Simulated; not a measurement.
C$_{3}$H$_{9}$O, charge +1, singlet, at a GFN2-xTB geometry; CCSD on PBE0/def2-SVP.

Here is a job for the program.
Input for the program:
```yaml
crystal:
  periodic: [false, false, false]
  atoms:
    - {symbol: O, position_ang: [0.08715392, 1.33685572, -0.19631696]}
    - {symbol: C, position_ang: [-0.00283550, -0.06602501, 0.39656215]}
    - {symbol: H, position_ang: [0.92922117, 1.77037076, 0.05471356]}
    - {symbol: H, position_ang: [0.00850047, 0.04352489, 1.48508442]}
    - {symbol: C, position_ang: [-1.31246006, -0.63431421, -0.08968521]}
    - {symbol: C, position_ang: [1.21739225, -0.80065399, -0.09929074]}
    - {symbol: H, position_ang: [-1.33230123, -0.68098198, -1.17526157]}
    - {symbol: H, position_ang: [1.22274367, -0.84897819, -1.18496275]}
    - {symbol: H, position_ang: [-2.16080137, -0.05243261, 0.26311362]}
    - {symbol: H, position_ang: [2.13726122, -0.33503360, 0.24679442]}
    - {symbol: H, position_ang: [-1.42698001, -1.64464911, 0.29232962]}
    - {symbol: H, position_ang: [1.20152459, -1.81747536, 0.28234952]}
    - {symbol: H, position_ang: [-0.68898007, 1.87676876, 0.06085766]}
basis:
  gaussian:
    orbitals: def2-SVP
hamiltonian:
  xc: pbe0
total_charge: 1
magnetization: {spin_polarized: false}
correlation: {method: ccsd}
```

What does the program print? Leave out banner, timings and long lists.


```
Functional definition: PBE0
1028 factors; integrals over basis functions are off by at most 1.5e-3 eV
mean field evaluation 1: about -5274.4710 eV, gradient 7.5e1 eV
mean field evaluation 2: about -5274.7906 eV, gradient 7.5e1 eV
mean field evaluation 4: about -5287.0861 eV, gradient 7.3e0 eV
mean field evaluation 8: about -5287.1971 eV, gradient 4.9e-1 eV
mean field evaluation 16: about -5287.1976 eV, gradient 2.1e-5 eV
mean field -5287.19757537 eV, -194.3009271037 hartree, gradient 3.1e-6 eV, S^2 0.000000; 0 other end points of the search recorded, 0 dependent functions left out
4 core orbitals not correlated
reference -5259.47511649 eV, -193.2821455306 hartree; 13, 13 occupied and 84, 84 virtual orbitals, 1028 factors
second order -17.34094475 eV of doubles, -0.33779225 eV of singles
cycle   1  -18.20474847 eV  change   -5.4e-1 eV  update   7.7e-2
cycle   2  -18.59433778 eV  change   -3.9e-1 eV  update   2.3e-2
cycle   3  -18.69183815 eV  change   -9.8e-2 eV  update   8.4e-3
cycle   4  -18.69476528 eV  change   -2.9e-3 eV  update   2.0e-3
cycle   5  -18.69569448 eV  change   -9.3e-4 eV  update   5.5e-4
cycle   6  -18.69589222 eV  change   -2.0e-4 eV  update   1.8e-4
cycle   7  -18.69586734 eV  change    2.5e-5 eV  update   5.7e-5
cycle   8  -18.69586614 eV  change    1.2e-6 eV  update   2.0e-5
Total energy: -5278.17098263 eV, -193.9692059388 hartree
```
